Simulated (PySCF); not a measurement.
Gas-phase reaction: 5 vinylsilane + 3 C2H5 → 5 (CH3)2SiH2 + C6H5 (phenyl)

Energies from PySCF (xtb for GFN2), thermal terms from the rigid-rotor harmonic-oscillator model, ideal gas at 1 bar. S°(298 K) at PBE0/def2-TZVP differs from the NASA 1993 table for C2H5 (+9 J/mol/K); whether the harmonic model or the table's entry is off was not settled. † marks an energy on the PBE0/def2-TZVP geometry and frequencies; other levels use their own. 6-31G* has spherical d functions here. Open shells (unrestricted): C2H5 (multiplicity 2), C6H5 (phenyl) (multiplicity 2); the rest are closed-shell singlets. GFN2 has no spin-polarisation term. B3LYP is the form with VWN-RPA correlation. The harmonic model lacks anharmonicity and excited electronic states, which grow with temperature; levels with a mode under 35 cm⁻¹ are left out. Internal rotation in vinylsilane, C2H5, (CH3)2SiH2 is treated as a harmonic vibration of one conformer, which makes the entropy rough.

ΔH° and ΔS° at 298 K: B3LYP/6-31G* -876 kJ, -420 J/K; B3LYP/def2-TZVP† -860 kJ, -427 J/K; GFN2-xTB -823 kJ, -437 J/K; PBE/def2-SVP -939 kJ, -428 J/K; PBE/def2-TZVP† -932 kJ, -427 J/K.

**Question.** With the heat capacities included, give log10 K (1 bar) at 500, 600, 1400, 1800, 2000 K from B3LYP/6-31G*, B3LYP/def2-TZVP†, GFN2-xTB, PBE/def2-SVP, PBE/def2-TZVP†.

**Answer.** 
```
T (K)  B3LYP/6-31G*  B3LYP/def2-TZVP†  GFN2-xTB  PBE/def2-SVP  PBE/def2-TZVP†
-----  ------------  ----------------  --------  ------------  --------------
500            69.5              67.5      63.0          75.7            75.1
600            54.3              52.6      48.6          59.4            58.9
1400           10.9              10.0       7.6          12.9            12.7
1800            3.7               3.1       0.8           5.2             5.2
2000            1.3               0.6      -1.6           2.6             2.5
```
